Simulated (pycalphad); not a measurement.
## Phase fractions of Al-0.54Mg-10.5Fe (at.%)

All values are pycalphad results on the COST 507 light-alloy database (1999) (1 atm), not direct measurements. The data set is of 1999 and partly superseded. Not assessed as a whole: an extrapolation from subsystems, which can miss ternary compounds. Amounts are mole fractions of atoms. Kinetics are ignored, which matters at the lower temperatures.

| T (°C) | liquid | AL13FE4 | fcc |
|---|---|---|---|
| 1052 | 1.000 | - | - |
| 1002 | 0.893 | 0.107 | - |
| 952 | 0.787 | 0.213 | - |
| 902 | 0.718 | 0.282 | - |
| 852 | 0.669 | 0.331 | - |
| 802 | 0.634 | 0.366 | - |
| 752 | ___ | ___ | - |
| 702 | 0.589 | 0.411 | - |
| 652 | 0.576 | 0.424 | - |
| 602 | - | ___ | ___ |
| 552 | - | 0.444 | 0.556 |
| 502 | - | 0.444 | 0.556 |
| 452 | - | 0.445 | 0.555 |
| 402 | - | 0.445 | 0.555 |
| 352 | - | 0.446 | 0.554 |
| 302 | - | 0.446 | 0.554 |
| 252 | - | 0.446 | 0.554 |
| 202 | - | 0.446 | 0.554 |
| 152 | - | 0.447 | 0.553 |
| 102 | - | 0.447 | 0.553 |

Problem. Some entries are withheld; supply them.

Solution. 
- 752, liquid: 0.608
- 752, AL13FE4: 0.392
- 602, AL13FE4: 0.443
- 602, fcc: 0.557

Database names, with the compositions (at.%) that they take in these runs: AL13FE4: Al 76 Fe 24.
